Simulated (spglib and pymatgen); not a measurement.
```
CELL_PARAMETERS angstrom
      7.75453    -1.94449     0.00000
      7.75453     1.94449     0.00000
     -2.90654     0.00000     6.07630
ATOMIC_POSITIONS crystal
  Li 0.00000 0.00000 0.00000
  Ti 0.24986 0.24986 0.26061
  Ti 0.75014 0.75014 0.73939
  Te 0.87175 0.87175 0.53380
  Te 0.12825 0.12825 0.46620
  Te 0.36718 0.36718 0.03579
  Te 0.63282 0.63282 0.96421
```

Question: Compute the reciprocal basis b1, b2, b3 (a_i·b_j = 2π δ_ij).

Answer: rows in 1/Å:
```
 0.4051  -1.6156   0.1938
 0.4051   1.6156   0.1938
 0.0000   0.0000   1.0340
```

Zone volume 1.354 Å⁻³.

Question: How many irreducible k-points remain of a Γ-centred 6×6×4 mesh, with time reversal?

Answer: 47 of 144.

The structure is the DFT-relaxed one (GGA, GGA+U or r2SCAN) of Materials Project entry mp-1222726. Worked out with spglib and pymatgen to 0.01 Å.
